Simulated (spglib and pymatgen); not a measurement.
```cif
data_Ga9Os3Tb3
_chemical_formula_sum 'Tb3 Ga9 Os3'
_space_group_name_H-M_alt 'Pm-3m'
_space_group_IT_number 221
_space_group_name_Hall '-P 4 2 3'
_cell_length_a 6.39535
_cell_length_b 6.39535
_cell_length_c 6.39535
_cell_angle_alpha 90.000
_cell_angle_beta 90.000
_cell_angle_gamma 90.000
loop_
_atom_site_label
_atom_site_type_symbol
_atom_site_symmetry_multiplicity
_atom_site_Wyckoff_symbol
_atom_site_fract_x
_atom_site_fract_y
_atom_site_fract_z
_atom_site_occupancy
Tb1 Tb 3 d 0.00000 0.00000 0.50000 1
Ga1 Ga 1 a 0.00000 0.00000 0.00000 1
Ga2 Ga 8 g 0.29163 0.29163 0.29163 1
Os1 Os 3 c 0.00000 0.50000 0.50000 1
```

Decompose the zone-centre vibrations into irreducible representations and say which are IR or Raman active.

Point group m-3m, 15 atoms in the primitive cell, 45 modes. Γ = A1g + Eg + T1g + 2T2g + A2u + Eu + 7T1u + 3T2u. Acoustic: T1u. IR active: 6T1u. Raman active: A1g + Eg + 2T2g. Silent: T1g + A2u + Eu + 3T2u. (Labels as in phonopy's character tables, standard setting.)

Coordinates from mp-18462 of the Materials Project (computed, not measured). Worked out with spglib and pymatgen to 0.01 Å.
